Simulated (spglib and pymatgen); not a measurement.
Space group P-62m (No. 189); a = b = 8.907 Å, c = 4.122 Å, α = β = 90.00°, γ = 120.00°

```tsv
atom	site	symmetry	x	y	z
La	2d	-6..	0.3333	0.6667	0.5000
La	1a	-62m	0.0000	0.0000	0.0000
Ga	3f	m2m	0.0000	0.5312	0.0000
Ga	3g	m2m	0.7255	0.7255	0.5000
Ni	6j	m..	0.1659	0.3724	0.0000
Ni	3g	m2m	0.2864	0.2864	0.5000
```

In the conventional cell, repeated periodically, the Ni atom at (0.2864, 0.2864, 0.5000) of the first cell is replaced by Sc; no atom relaxes.

### Question
Give the symmetry of the changed crystal and its independent sites.

### Answer
Orthorhombic, point group mm2 (order 4, from 12), Pearson symbol oS36. Sites in one of the equivalent settings:

Space group Amm2 (No. 38); a = 4.122 Å, b = 15.427 Å, c = 8.907 Å, α = β = γ = 90.00°

| atom | site | symmetry | x | y | z |
|---|---|---|---|---|---|
| La | 4e | m.. | 0.5000 | 0.1667 | 0.5000 |
| La | 2a | mm2 | 0.0000 | 0.0000 | 0.0000 |
| Ga | 2a | mm2 | 0.0000 | 0.0000 | 0.4688 |
| Ga | 4d | m.. | 0.0000 | 0.2656 | 0.2656 |
| Ga | 2b | mm2 | 0.5000 | 0.5000 | 0.2255 |
| Ga | 4e | m.. | 0.5000 | 0.1372 | 0.1372 |
| Ni | 4d | m.. | 0.0000 | 0.1862 | 0.0204 |
| Ni | 4d | m.. | 0.0000 | 0.1033 | 0.2691 |
| Ni | 4d | m.. | 0.0000 | 0.4171 | 0.2105 |
| Sc | 2b | mm2 | 0.5000 | 0.5000 | 0.7864 |
| Ni | 4e | m.. | 0.5000 | 0.3568 | 0.3568 |

Structure: Materials Project mp-1223449, relaxed with DFT. (spglib and pymatgen; tolerance 0.01 Å.)
